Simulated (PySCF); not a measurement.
Input for PySCF: R-MP2/6-31G* on PH3 (SMILES P).

```python
from pyscf import gto, scf, dft, mp
from pyscf.data.elements import chemcore

mol = gto.M(
    atom='''
    P    -0.42108893    0.09915335    0.32329410
    H    -1.76833020    0.27508622   -0.07530665
    H     0.04392685    1.26213549   -0.33703987
    H    -0.10115454   -0.77226859   -0.74561368
    ''',
    basis='6-31g*',
    cart=True,
    charge=0, spin=0, verbose=3, max_memory=1800)
mf = scf.RHF(mol)
mf.conv_tol = 1e-8
mf.max_cycle = 100
mf.kernel()
if not mf.converged:
    mf = mf.newton().run(mf.mo_coeff, mf.mo_occ)
pt = mp.MP2(mf, frozen=chemcore(mol)).run()
```

Q: Predict the final total energy.

A: -342.5517 hartree.
